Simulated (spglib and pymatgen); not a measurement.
Space group I4/mmm (No. 139); a = b = 4.0089 Å, c = 13.5529 Å, α = β = γ = 90.00°

```csv
atom,site,symmetry,x,y,z
K,4e,4mm,0.0000,0.0000,0.3561
Mg,2a,4/mmm,0.0000,0.0000,0.0000
H,4c,mmm.,0.0000,0.5000,0.0000
H,4e,4mm,0.0000,0.0000,0.1481
```

**Question.** Describe the stacking of atomic layers parallel to (100) and the surface mesh of an ideal cut.

**Answer.** Surface mesh 4.009 Å × 13.553 Å, angle 90.0°, area 54.33 Å². The stacking repeats (up to a lateral shift) every 2.004 Å. Layers (atoms within 0.1 Å grouped), per mesh:

```
layer  height (Å)     atoms  gap to next (Å)
-----  ----------  --------  ---------------
1            0.00  H4 K2 Mg             2.00
```

Structure: Materials Project mp-23956, relaxed with DFT. (spglib and pymatgen; tolerance 0.01 Å.)
